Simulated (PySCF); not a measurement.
CH₇FN₂Si₂, SMILES N[Si@H]1NC[Si@H]1F.

Coordinates come from a B3LYP-D3(BJ)/def2-SVP optimisation. The structure was generated by enumeration; whether it is a known compound was not checked. Other conformers were not sampled.

Computed with PBE/def2-TZVP in PySCF.

```yaml
total_energy: -830.29248 hartree
highest_occupied_level: -5.49 eV
lowest_empty_level: -1.15 eV
orbital_gap: 4.34 eV
dipole_moment: 1.79 D
quadrupole, principal values (traceless, Buckingham form, about the centre of nuclear charge): -8.28, -0.02, 8.30 D·Å
mean_static_polarisability: 80.7 bohr³ (11.95 Å³)
polarisability_principal_values: 68.5, 77.5, 95.9 bohr³
```
